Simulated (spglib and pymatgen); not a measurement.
Simulated powder pattern, Co Kα, λ = 1.79026 Å (kinematic, ideal powder, no thermal factors, no anomalous dispersion; the 14 strongest lines at most, above 1 %, up to 2θ = 90°):

```
2θ (°)  I/Imax (%)
------  ----------
34.52           53
35.12           56
35.71          100
36.33           89
49.11           15
51.02           15
53.59           23
62.21           15
62.98           16
63.44           12
64.21           15
65.33           17
65.70           19
77.14          9.2
```

Task: To which candidate does the pattern belong?
A) SmSb2Pd, P4/nmm, origin choice 1 (No. 129), a = b = 4.4688 Å, c = 9.7471 Å, α = β = γ = 90.00°
B) SmNiSb2, P4/nmm, origin choice 1 (No. 129), a = b = 4.3707 Å, c = 9.6271 Å, α = β = γ = 90.00°
C) SmGaSb2, C222₁ (No. 20), a = 4.3354 Å, b = 22.4495 Å, c = 4.3727 Å, α = β = γ = 90.00°
D) Sm3SbO3, C2/m (No. 12), a = 13.5115 Å, b = 3.9711 Å, c = 12.0746 Å, α = γ = 90.00°, β = 118.56°

Result: D, Sm3SbO3, C2/m (No. 12), a = 13.5115 Å, b = 3.9711 Å, c = 12.0746 Å, α = γ = 90.00°, β = 118.56°

Other candidates: SmNiSb2, DFT-relaxed, Materials Project mp-1079250; SmSb2Pd, DFT-relaxed, Materials Project mp-1078805; SmGaSb2, DFT-relaxed, Materials Project mp-10393.

Coordinates from mp-983597 of the Materials Project (computed, not measured). Worked out with spglib and pymatgen to 0.01 Å.
